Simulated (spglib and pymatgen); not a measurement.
Input:

```yaml
crystal:
  lattice:
    - [-2.40306, 4.01598, 5.14525]
    - [2.40306, -4.01598, 5.14525]
    - [2.40306, 4.01598, -5.14525]
  atoms:
    - { symbol: Ba, position: [0.72408, 0.22408, 0.50000] }
    - { symbol: Ba, position: [0.27592, 0.77592, 0.50000] }
    - { symbol: Bi, position: [0.29557, 0.50000, 0.79557] }
    - { symbol: Bi, position: [0.70443, 0.50000, 0.20443] }
    - { symbol: Bi, position: [0.00000, 0.00000, 0.00000] }
```

Task: What is the symmetry of this crystal? Give space group, standard cell and sites.

Result: Orthorhombic, point group mmm, Pearson symbol oI10; the primitive cell holds 5 atoms. Sites, in one of the equivalent choices of origin:

Space group Immm (No. 71); a = 4.806 Å, b = 8.032 Å, c = 10.291 Å, α = β = γ = 90.00°

| atom | site | symmetry | x | y | z |
|---|---|---|---|---|---|
| Ba | 4j | mm2 | 0.0000 | 0.5000 | 0.2241 |
| Bi | 4h | m2m | 0.0000 | 0.2044 | 0.5000 |
| Bi | 2a | mmm | 0.0000 | 0.0000 | 0.0000 |

Structure: Materials Project mp-569529, relaxed with DFT. By spglib and pymatgen, symprec 0.01 Å.
